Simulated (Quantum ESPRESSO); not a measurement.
Quick settings and what they miss: MgTe (F-43m, 2 atoms in the cell)

Self-consistent single point.

```
CELL_PARAMETERS angstrom
      0.00000     3.20065     3.20065
      3.20065     0.00000     3.20065
      3.20065     3.20065     0.00000
ATOMIC_POSITIONS crystal
  Mg 0.00000 0.00000 0.00000
  Te 0.75000 0.75000 0.75000
```

Method: PBE, PseudoDojo standard norm-conserving (PBE) pseudopotentials (plane waves; Quantum ESPRESSO).

Base settings: ecutwfc = 85 Ry; occupations = smearing; smearing = gauss; degauss = 0.000734986 Ry; potentials = {Mg: Mg.upf, Te: Te.upf}; K_POINTS = automatic 6 6 6 0 0 0; conv_thr = 1e-09 Ry; mixing_beta = 0.7.

Tight run (finer mesh or higher cutoff; not a proven limit): ecutwfc: 85 Ry → 119 Ry; conv_thr: 1e-09 Ry → 7.3e-11 Ry; K_POINTS: automatic 6 6 6 0 0 0 → automatic 9 9 9 0 0 0. It gave top of the valence band (on the code's own zero) 4.71 eV; gap on the k-point mesh 2.54 eV; pressure 1.89 GPa.

Quick runs, as changes from the base:
- A: the base itself
- B: ecutwfc: 85 Ry → 42 Ry; conv_thr: 1e-09 Ry → 7.3e-06 Ry; K_POINTS: automatic 6 6 6 0 0 0 → automatic 2 2 2 1 1 1
- C: ecutwfc: 85 Ry → 51 Ry; K_POINTS: automatic 6 6 6 0 0 0 → automatic 3 3 3 0 0 0; potentials: PseudoDojo standard norm-conserving (LDA) [LDA (PW92)]
- D: ecutwfc: 85 Ry → 51 Ry; degauss: 0.000734986 Ry → 0.036749 Ry; conv_thr: 1e-09 Ry → 7.3e-05 Ry; K_POINTS: automatic 6 6 6 0 0 0 → automatic 1 1 1 0 0 0; potentials: PseudoDojo standard norm-conserving (LDA) [LDA (PW92)]
- E: K_POINTS: automatic 6 6 6 0 0 0 → automatic 4 4 4 1 1 1
- F: ecutwfc: 85 Ry → 68 Ry; conv_thr: 1e-09 Ry → 7.3e-06 Ry

Energies are extrapolated to zero smearing width, which holds to low order in the width alone (under cold and Methfessel-Paxton smearing the free energy itself is taken).

A dash: no comparable value (another energy zero, no clean gap, a pressure under a loose threshold, a run under 30 s, or a hybrid, whose work the count leaves out).

Gaps are read on each run's own mesh, which may miss the band edges.

† marks runs with another functional, U, potentials or spin treatment: their distance from the tight run is not a convergence error alone.

The count of work is k-points × plane waves × bands × iterations; it is no time. 

The starting cell comes from a database of computed structures (which also holds hypothetical and non-ambient phases and stackings), without a prior relaxation at this level. Its lattice was rescaled by a random factor within 2.5 % of one. Spin-orbit coupling is off.

```csv
run,energy less tight (meV/atom),pressure less tight (GPa),gap on the mesh less tight (eV),count of work / tight
A,1.7,0.00,0.000,0.28
B,12388.0,-275.41,–,0.0075
C†,–,-80.39,-0.313,0.028
D†,–,-58.54,–,0.0040
E,0.9,-0.01,0.687,0.17
F,43.7,-2.51,-0.007,0.10
```

Among the runs at the tight run's level, the energy misses run from 0.9 to 12388.0 meV/atom.
